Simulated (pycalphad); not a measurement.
## Effect of Sn content in Al-Sn

CALPHAD calculation (pycalphad, COST 507 light-alloy database (1999)), 1 atm. These are 1990s assessments: newer ones move some temperatures and phases. Amounts are mole fractions of atoms.

```tsv
alloy	liquidus (K)	first solid	solidus (K)	phases at 540 K
Al-0.5Sn (at.%)	930	fcc	502	fcc 0.99, liquid 0.01
Al-1Sn (at.%)	927	fcc	502	fcc 0.99, liquid 0.01
Al-1.49Sn (at.%)	924	fcc	502	fcc 0.98, liquid 0.02
Al-1.99Sn (at.%)	921	fcc	502	fcc 0.98, liquid 0.02
Al-2.99Sn (at.%)	916	fcc	502	fcc 0.97, liquid 0.03
```
